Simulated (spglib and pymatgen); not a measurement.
Re2PbO6: a form to analyse

Space group R-3m, hexagonal axes (No. 166); a = 10.497 Å, b = 10.497 Å, c = 11.213 Å, α = 90.00°, β = 90.00°, γ = 120.00°

```csv
atom,site,symmetry,x,y,z
Re,18g,.2,0.3478,0.3478,0.5000
Pb,6c,3m,0.0000,0.0000,0.3217
Pb,3a,-3m,0.0000,0.0000,0.0000
O,18h,.m,0.0250,0.5125,0.1444
O,18f,.2,0.0000,0.2964,0.0000
O,18h,.m,0.1922,0.0961,0.1862
```

Primitive lattice vectors (Å):
```
 5.2483   3.0301   3.7376
-5.2483   3.0301   3.7376
 0.0000  -6.0602   3.7376
```

**Question.** Give the reciprocal lattice vectors (with 2π) and the volume of the Brillouin zone.

**Answer.** rows in 1/Å:
```
 0.5986   0.3456   0.5604
-0.5986   0.3456   0.5604
 0.0000  -0.6912   0.5604
```

Zone volume 0.6956 Å⁻³.

**Question.** How many irreducible k-points remain of a Γ-centred 6×6×6 mesh, with time reversal?

**Answer.** 32 of 216.

Coordinates from mp-558655 of the Materials Project (computed, not measured). Worked out with spglib and pymatgen to 0.01 Å.
